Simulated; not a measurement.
We look at the energy of the reaction as written. Reaction: 5 cell B → cell A. Negative: the products are lower in energy.

Cell A: a slab of PtTe2 (P-3m1) cut along (0001), 15 atoms, hexagonal cell of 4.05 Å (14.2 Å²), symmetry P-3m1 within 0.02 Å, 23.1 Å thick under 15 Å of vacuum, in-plane vectors held at the crystal's; planes from bottom to top: (Te | Pt | Te) × 5, in five layers with no bond between them; all atoms within 0.5 Å of the crystal's sites, in a cell too small to show a reconstruction; partly filled levels (a metallic host or states in the gap) with PBE; spin state with PBE: run without spin, k-point mesh 8×8×1.
```yaml
crystal:
  lattice:
    - [4.05286, 0.00000, 0.00000]
    - [-2.02643, 3.50988, 0.00000]
    - [0.00000, 0.00000, 38.37517]
  atoms:
    - { symbol: Te, position: [0.66667, 0.33333, 0.19910] }
    - { symbol: Pt, position: [0.00000, 0.00000, 0.23502] }
    - { symbol: Te, position: [0.33333, 0.66667, 0.27003] }
    - { symbol: Te, position: [0.66667, 0.33333, 0.33218] }
    - { symbol: Pt, position: [0.00000, 0.00000, 0.36753] }
    - { symbol: Te, position: [0.33333, 0.66667, 0.40309] }
    - { symbol: Te, position: [0.66667, 0.33333, 0.46458] }
    - { symbol: Pt, position: [0.00000, 0.00000, 0.50000] }
    - { symbol: Te, position: [0.33333, 0.66667, 0.53542] }
    - { symbol: Te, position: [0.66667, 0.33333, 0.59691] }
    - { symbol: Pt, position: [0.00000, 0.00000, 0.63247] }
    - { symbol: Te, position: [0.33333, 0.66667, 0.66782] }
    - { symbol: Te, position: [0.66667, 0.33333, 0.72997] }
    - { symbol: Pt, position: [0.00000, 0.00000, 0.76498] }
    - { symbol: Te, position: [0.33333, 0.66667, 0.80090] }
```

Cell B: a layer of PtTe2 (P-3m1), 3 atoms, hexagonal cell of 4.05 Å (14.2 Å²), symmetry P-3m1 within 0.02 Å, 2.7 Å thick under 16 Å of vacuum, in-plane vectors held at the crystal's; planes from bottom to top: Te | Pt | Te; all atoms within 0.5 Å of the crystal's sites, in a cell too small to show a reconstruction; spin state with PBE: run without spin, k-point mesh 8×8×1.
```yaml
crystal:
  lattice:
    - [4.05286, 0.00000, 0.00000]
    - [-2.02643, 3.50988, 0.00000]
    - [0.00000, 0.00000, 18.56110]
  atoms:
    - { symbol: Te, position: [0.66667, 0.33333, 0.42630] }
    - { symbol: Pt, position: [0.00000, 0.00000, 0.50000] }
    - { symbol: Te, position: [0.33333, 0.66667, 0.57370] }
```

All numbers come from an electronic-structure code, plane waves with PAW, the program's default PAW set, cutoff 420 eV. The structures are at rest with PBE+D3(BJ), within the held lattices; other levels are single points on them. Neutral cells; Fermi-Dirac smearing of at most 0.05 eV in the solids, energies taken to zero width. The lattices are those relaxed with PBE+D3(BJ), so at other levels the solids can be strained, which adds to the spread. A dispersion term (D3(BJ), or D4 for r2SCAN) was computed beside these levels and is taken off wherever the name lacks it. Nuclei at rest; no vibrational terms. The structures are the rest points that the relaxations reached, not proven lowest. The runs are scalar-relativistic, without spin-orbit coupling. Values are for these cell sizes.

Levels: PBE, PBE+D3(BJ), LDA, PBEsol, RPBE.

Do the levels agree on the sign?

downhill: PBE (-0.07), PBE+D3(BJ) (-2.81), LDA (-1.91), PBEsol (-1.26); uphill: RPBE (0.93) (values in eV; within 0.05 eV of zero counts as too close to call). The levels shown span 3.74 eV, from PBE+D3(BJ) (-2.81) to RPBE (0.93). They disagree on the sign.
